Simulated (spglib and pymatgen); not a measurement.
## SmScSi in I4/mmm

Space group I4/mmm (No. 139); a = 4.2618 Å, b = 4.2618 Å, c = 15.7313 Å, α = 90.00°, β = 90.00°, γ = 90.00°

| atom | site | symmetry | x | y | z |
|---|---|---|---|---|---|
| Sm | 4e | 4mm | 0.0000 | 0.0000 | 0.3229 |
| Sc | 4c | mmm. | 0.0000 | 0.5000 | 0.0000 |
| Si | 4e | 4mm | 0.0000 | 0.0000 | 0.1240 |

Problem. How many optical modes are there at Γ, of which symmetry, and which show in IR and Raman spectra?

Solution. Point group 4/mmm, 6 atoms in the primitive cell, 18 modes. Γ = 2A1g + 2Eg + 3A2u + B2u + 4Eu. Acoustic: A2u + Eu. IR active: 2A2u + 3Eu. Raman active: 2A1g + 2Eg. Silent: B2u. (Labels as in phonopy's character tables, standard setting.)

Coordinates from mp-8320 of the Materials Project (computed, not measured). By spglib and pymatgen, symprec 0.01 Å.
